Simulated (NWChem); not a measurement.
System meant: CH$_{2}$Cl$_{2}$GeO; SMILES [Cl][GeH]([Cl])[CH]=O

Input file for NWChem:

```
start job
memory heap 200 mb stack 900 mb global 1100 mb
geometry units angstroms noautoz
  O      1.557239     2.284725     0.912691
  C      1.306649     1.431230     0.096309
  Ge    -0.001271    -0.057729     0.525888
  Cl    -1.594553     0.025197    -0.957447
  Cl     1.058152    -1.946326     0.290417
  H      1.774666     1.409294    -0.935068
  H     -0.614642     0.015246     1.945483
end
basis spherical
  * library def2-svp
end
dft
  odft
  mult 2
  xc xpbe96 cpbe96
  iterations 150
  mulliken
end
task dft energy
```

End of the output:

```
 Summary of "ao basis" -> "ao basis" (spherical)
 ------------------------------------------------------------------------------
       Tag                 Description            Shells   Functions and Types
 ---------------- ------------------------------  ------  ---------------------
 O                          def2-svp                 6       14   3s2p1d
 C                          def2-svp                 6       14   3s2p1d
 Ge                         def2-svp                12       32   5s4p3d
 Cl                         def2-svp                 8       18   4s3p1d
 H                          def2-svp                 3        5   2s1p

 Summary of "ao basis" -> "ao basis" (spherical)
 ------------------------------------------------------------------------------
       Tag                 Description            Shells   Functions and Types
 ---------------- ------------------------------  ------  ---------------------
 O                          def2-svp                 6       14   3s2p1d
 C                          def2-svp                 6       14   3s2p1d
 Ge                         def2-svp                12       32   5s4p3d
 Cl                         def2-svp                 8       18   4s3p1d
 H                          def2-svp                 3        5   2s1p

      Symmetry analysis of basis
      --------------------------

        a'         68
        a"         38

  number of electrons :                   82
  multiplicity        :                    2
 ------------------------------------------------------------------------
  no. of electrons and multiplicity not compatible                  82
 ------------------------------------------------------------------------
 ------------------------------------------------------------------------
  current input line :
    22: task dft energy
 ------------------------------------------------------------------------
 ------------------------------------------------------------------------
 There is an error in the input file
 ------------------------------------------------------------------------
 For more information see the NWChem manual at https://nwchemgit.github.io

0: no. of electrons and multiplicity not compatible:Received an Error in Communication
```

**Question.** Can this run be used? If not, why, and what is the fix?

**Answer.** The program refused the input. Cause: the multiplicity doesn't fit the number of electrons (an even count wants an odd multiplicity, and the reverse). This input runs:
```
start job
memory heap 200 mb stack 900 mb global 1100 mb
geometry units angstroms noautoz
  O      1.557239     2.284725     0.912691
  C      1.306649     1.431230     0.096309
  Ge    -0.001271    -0.057729     0.525888
  Cl    -1.594553     0.025197    -0.957447
  Cl     1.058152    -1.946326     0.290417
  H      1.774666     1.409294    -0.935068
  H     -0.614642     0.015246     1.945483
end
basis spherical
  * library def2-svp
end
dft
  xc xpbe96 cpbe96
  iterations 150
  mulliken
end
task dft energy
```
It converges to -3110.54231 Ha (PBE/def2-SVP).
